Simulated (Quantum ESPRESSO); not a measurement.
```
NaRb3W2O8
1.0
    6.35811     0.00000     0.00000
   -3.17906     5.50628     0.00000
    0.00000     0.00000     8.02293
Rb Na W O
3 1 2 8
Direct
  0.00000   0.00000   0.50000
  0.66667   0.33333   0.16861
  0.33333   0.66667   0.83139
  0.00000   0.00000   0.00000
  0.66667   0.33333   0.72365
  0.33333   0.66667   0.27635
  0.82150   0.64301   0.80462
  0.17850   0.35699   0.19538
  0.35699   0.17849   0.80462
  0.64301   0.82151   0.19538
  0.82151   0.17850   0.80462
  0.17849   0.82150   0.19538
  0.66667   0.33333   0.49864
  0.33333   0.66667   0.50136
```
The cell comes from the Materials Project (a computed structure). It is Rb3Na(WO4)2 in P-3m1; whether this form has been observed was not checked. Stability against distortions was not tested. Forces on the atoms reach 1.10 eV/Å at this level. The run has no spin polarisation.

A lattice sum over point charges, one formal value an element (Rb +1, Na +1, W +6, O -2), with no Sternheimer factor, costs far less than a self-consistent run. Taken along the main axis of each site's self-consistent tensor, it gives:

```json
[
 {"site": "Rb1 (atom 1)", "V along that axis, point charges (a.u.)": "-0.032"},
 {"site": "Rb2 (atoms 2, 3)", "V along that axis, point charges (a.u.)": "0.001"},
 {"site": "Na (atom 4)", "V along that axis, point charges (a.u.)": "-0.021"},
 {"site": "W (atoms 5, 6)", "V along that axis, point charges (a.u.)": "-0.005"},
 {"site": "O1 (atoms 7, 8, 9, 10, 11, 12)", "V along that axis, point charges (a.u.)": "0.248"},
 {"site": "O2 (atoms 13, 14)", "V along that axis, point charges (a.u.)": "0.278"}
]
```

**Question.** How do the values of the PAW reconstruction of the field gradient on a scalar-relativistic PBE ground state (a modified build of Quantum ESPRESSO, JTH datasets) compare?

**Answer.** 
```csv
site,"Vzz, PAW (a.u.)",PAW over point charges
Rb1,-0.461,14
Rb2,-0.213,–
Na,-0.044,2.0
W,-0.736,140
O1,0.149,0.6
O2,0.070,0.3
```
  Cores are frozen. Against all-electron runs on small test molecules, this scheme's |Vzz| missed by −2 to +6 % on O. Rb, Na, W had no test against all-electron runs. Spin–orbit coupling is left out, a limit on W.
